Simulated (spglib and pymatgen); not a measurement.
Y$_{11}$In$_{9}$Ni$_{4}$ in Cmmm

```cif
data_In18Ni8Y22
_chemical_formula_sum 'Y22 In18 Ni8'
_space_group_name_H-M_alt 'Cmmm'
_space_group_IT_number 65
_space_group_name_Hall '-C 2 2'
_cell_length_a 14.38943
_cell_length_b 21.61924
_cell_length_c 3.65121
_cell_angle_alpha 90.000
_cell_angle_beta 90.000
_cell_angle_gamma 90.000
loop_
_atom_site_label
_atom_site_type_symbol
_atom_site_symmetry_multiplicity
_atom_site_Wyckoff_symbol
_atom_site_fract_x
_atom_site_fract_y
_atom_site_fract_z
_atom_site_occupancy
Y1 Y 8 p 0.24740 0.16840 0.00000 1
Y2 Y 4 i 0.00000 0.37500 0.00000 1
Y3 Y 4 i 0.00000 0.16140 0.00000 1
Y4 Y 2 a 0.00000 0.00000 0.00000 1
Y5 Y 4 g 0.31180 0.00000 0.00000 1
In1 In 8 q 0.10490 0.26440 0.50000 1
In2 In 8 q 0.14840 0.07100 0.50000 1
In3 In 2 c 0.00000 0.50000 0.50000 1
Ni1 Ni 8 q 0.34740 0.10140 0.50000 1
```

Question: Do the factor-group analysis of the Γ-point phonons.

Answer: Point group mmm, 24 atoms in the primitive cell, 72 modes. Γ = 11Ag + 11B1g + 5B2g + 6B3g + 4Au + 9B1u + 13B2u + 13B3u. Acoustic: B1u + B2u + B3u. IR active: 8B1u + 12B2u + 12B3u. Raman active: 11Ag + 11B1g + 5B2g + 6B3g. Silent: 4Au. (Labels as in phonopy's character tables, standard setting.)

The structure is the DFT-relaxed one (GGA, GGA+U or r2SCAN) of Materials Project entry mp-865689. Analysis: spglib and pymatgen, 0.01 Å.
